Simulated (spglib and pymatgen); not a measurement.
## HfTl₂Fe₂(MoO₄)₆ structure problem

HfTl2Fe2(MoO4)6: triclinic, a = 8.6712 Å, b = 8.6738 Å, c = 8.6738 Å, α = 100.20°, β = 100.43°, γ = 99.96°.

Question: Give the spacings of the planes (213) and (-1 3 3) and the angle between them.

Answer: d(213) = 1.924 Å, d(-1 3 3) = 1.851 Å, angle between normals 42.9°; both lie in the zone [-6 -9 7].

Question: Compute d for (3 -1 0) and (-1 3 2) and their interplanar angle.

Answer: d(3 -1 0) = 2.821 Å, d(-1 3 2) = 2.195 Å, angle between normals 105.5°; both lie in the zone [-1 -3 4].

Question: Compute d for (332) and (3 -2 0) and their interplanar angle.

Answer: d(332) = 1.497 Å, d(3 -2 0) = 2.578 Å, angle between normals 76.8°; both lie in the zone [4 6 -15].

Coordinates from mp-1224453 of the Materials Project (computed, not measured). Worked out with spglib and pymatgen to 0.01 Å.
